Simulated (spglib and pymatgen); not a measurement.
CeAgAs₂: one structure

```cif
data_Ag8As16Ce8
_chemical_formula_sum 'Ce8 Ag8 As16'
_space_group_name_H-M_alt 'Pbcm'
_space_group_IT_number 57
_space_group_name_Hall '-P 2c 2b'
_cell_length_a 5.78953
_cell_length_b 20.53046
_cell_length_c 5.77156
_cell_angle_alpha 90.000
_cell_angle_beta 90.000
_cell_angle_gamma 90.000
loop_
_atom_site_label
_atom_site_type_symbol
_atom_site_symmetry_multiplicity
_atom_site_Wyckoff_symbol
_atom_site_fract_x
_atom_site_fract_y
_atom_site_fract_z
_atom_site_occupancy
Ce1 Ce 4 d 0.51248 0.11422 0.25000 1
Ce2 Ce 4 d 0.01100 0.38977 0.25000 1
Ag1 Ag 4 c 0.26259 0.25000 0.00000 1
Ag2 Ag 4 c 0.23527 0.75000 0.00000 1
As1 As 4 d 0.01254 0.15751 0.25000 1
As2 As 4 d 0.51188 0.34191 0.25000 1
As3 As 8 e 0.26872 0.00030 0.00862 1
```

### Question
Compute the powder pattern for neutron radiation (λ = 1.5401 Å).

### Answer
Simulated powder pattern, neutron, λ = 1.5401 Å (kinematic, ideal powder, no thermal factors, coherent scattering alone; the 30 strongest lines at most, above 1 %, up to 2θ = 90°):

| 2θ (°) | I/Imax (%) | hkl |
|---|---|---|
| 27.87 | 27 | (141) |
| 34.92 | 28 | (080) |
| 35.57 | 97 | (240) |
| 35.65 | 100 | (042) |
| 41.50 | 29 | (181) |
| 44.27 | 81 | (202) |
| 47.28 | 10 | (280) |
| 47.35 | 11 | (082) |
| 49.64 | 9.9 | (1 10 1) |
| 53.19 | 8.6 | (143) |
| 53.50 | 12 | (0 12 0) |
| 57.59 | 46 | (282) |
| 58.41 | 12 | (1 12 1) |
| 62.23 | 14 | (381) |
| 62.35 | 15 | (183) |
| 63.10 | 8.3 | (0 12 2) |
| 64.29 | 20 | (400) |
| 64.51 | 23 | (004) |
| 67.82 | 11 | (1 14 1) |
| 71.89 | 29 | (2 12 2) |
| 75.30 | 14 | (480) |
| 75.51 | 16 | (084) |
| 75.73 | 52 | (442) |
| 75.89 | 57 | (244) |
| 79.57 | 10 | (383) |
| 82.06 | 18 | (2 16 0) |
| 82.11 | 18 | (0 16 2) |
| 83.76 | 8.9 | (284) |
| 88.35 | 10 | (4 12 0) |
| 88.56 | 12 | (0 12 4) |

Structure: Materials Project mp-672195, relaxed with DFT. By spglib and pymatgen, symprec 0.01 Å.
